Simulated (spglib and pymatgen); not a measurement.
```cif
data_STeTi
_chemical_formula_sum 'Ti1 Te1 S1'
_space_group_name_H-M_alt 'P3m1'
_space_group_IT_number 156
_space_group_name_Hall 'P 3 -2"'
_cell_length_a 3.60350
_cell_length_b 3.60350
_cell_length_c 6.52559
_cell_angle_alpha 90.000
_cell_angle_beta 90.000
_cell_angle_gamma 120.000
loop_
_atom_site_label
_atom_site_type_symbol
_atom_site_symmetry_multiplicity
_atom_site_Wyckoff_symbol
_atom_site_fract_x
_atom_site_fract_y
_atom_site_fract_z
_atom_site_occupancy
Ti1 Ti 1 b 0.33333 0.66667 0.03327 1
Te1 Te 1 a 0.00000 0.00000 0.74701 1
S1 S 1 c 0.66667 0.33333 0.21972 1
```

Which lines does a powder of this crystal give with Cu Kα radiation (λ = 1.54184 Å)?

Simulated powder pattern, Cu Kα, λ = 1.54184 Å (kinematic, ideal powder, no thermal factors, no anomalous dispersion; the 30 strongest lines at most, above 1 %, up to 2θ = 90°):

| 2θ (°) | d (Å) | I/Imax (%) | hkl |
|---|---|---|---|
| 13.57 | 6.526 | 49 | (0001) |
| 27.33 | 3.263 | 14 | (0002) |
| 28.60 | 3.121 | 19 | (1 0 -1 0) |
| 31.78 | 2.815 | 100 | (0 1 -1 1)+(1 0 -1 1) |
| 39.98 | 2.255 | 48 | (1 0 -1 2)+(0 1 -1 2) |
| 41.52 | 2.175 | 5.4 | (0003) |
| 50.67 | 1.802 | 23 | (1 1 -2 0) |
| 51.19 | 1.784 | 21 | (1 0 -1 3)+(0 1 -1 3) |
| 52.70 | 1.737 | 9.3 | (1 1 -2 1) |
| 56.40 | 1.631 | 4.2 | (0004) |
| 58.52 | 1.577 | 9.9 | (1 1 -2 2) |
| 59.22 | 1.560 | 2.6 | (2 0 -2 0) |
| 61.06 | 1.518 | 14 | (2 0 -2 1)+(0 2 -2 1) |
| 64.45 | 1.446 | 6.5 | (0 1 -1 4)+(1 0 -1 4) |
| 66.41 | 1.408 | 10 | (0 2 -2 2)+(2 0 -2 2) |
| 67.50 | 1.388 | 7.5 | (1 1 -2 3) |
| 74.90 | 1.268 | 6.8 | (0 2 -2 3)+(2 0 -2 3) |
| 79.21 | 1.209 | 9.2 | (1 1 -2 4) |
| 79.62 | 1.204 | 7.2 | (1 0 -1 5)+(0 1 -1 5) |
| 81.63 | 1.180 | 2.1 | (2 1 -3 0) |
| 83.24 | 1.161 | 12 | (1 2 -3 1)+(2 1 -3 1) |
| 86.26 | 1.128 | 2.9 | (2 0 -2 4)+(0 2 -2 4) |
| 88.05 | 1.109 | 9.5 | (2 1 -3 2)+(1 2 -3 2) |

Structure: Materials Project mp-1216680, relaxed with DFT. Worked out with spglib and pymatgen to 0.01 Å.
